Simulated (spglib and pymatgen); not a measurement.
Space group Cmmm (No. 65); a = 3.8314 Å, b = 20.6109 Å, c = 3.8263 Å, α = β = γ = 90.00°

```json
[
 {"atom": "Sc", "site": "4i", "symmetry": "m2m", "x": "0.0000", "y": "0.1691", "z": "0.0000"},
 {"atom": "Si", "site": "4j", "symmetry": "m2m", "x": "0.5000", "y": "0.2180", "z": "0.5000"},
 {"atom": "Si", "site": "4i", "symmetry": "m2m", "x": "0.0000", "y": "0.4431", "z": "0.0000"},
 {"atom": "Si", "site": "4j", "symmetry": "m2m", "x": "0.5000", "y": "0.4429", "z": "0.5000"},
 {"atom": "Ni", "site": "4j", "symmetry": "m2m", "x": "0.5000", "y": "0.1121", "z": "0.5000"}
]
```

Expand the sites to the full conventional cell.

20 atoms, in fractional coordinates:

| atom | x | y | z |
|---|---|---|---|
| Sc | 0.0000 | 0.1691 | 0.0000 |
| Sc | 0.0000 | 0.8309 | 0.0000 |
| Sc | 0.5000 | 0.3309 | 0.0000 |
| Sc | 0.5000 | 0.6691 | 0.0000 |
| Si | 0.0000 | 0.2820 | 0.5000 |
| Si | 0.0000 | 0.7180 | 0.5000 |
| Si | 0.5000 | 0.2180 | 0.5000 |
| Si | 0.5000 | 0.7820 | 0.5000 |
| Si | 0.0000 | 0.4431 | 0.0000 |
| Si | 0.0000 | 0.5569 | 0.0000 |
| Si | 0.5000 | 0.0569 | 0.0000 |
| Si | 0.5000 | 0.9431 | 0.0000 |
| Si | 0.0000 | 0.0571 | 0.5000 |
| Si | 0.0000 | 0.9429 | 0.5000 |
| Si | 0.5000 | 0.4429 | 0.5000 |
| Si | 0.5000 | 0.5571 | 0.5000 |
| Ni | 0.0000 | 0.3879 | 0.5000 |
| Ni | 0.0000 | 0.6121 | 0.5000 |
| Ni | 0.5000 | 0.1121 | 0.5000 |
| Ni | 0.5000 | 0.8879 | 0.5000 |

The structure is the DFT-relaxed one (GGA, GGA+U or r2SCAN) of Materials Project entry mp-3129. (spglib and pymatgen; tolerance 0.01 Å.)
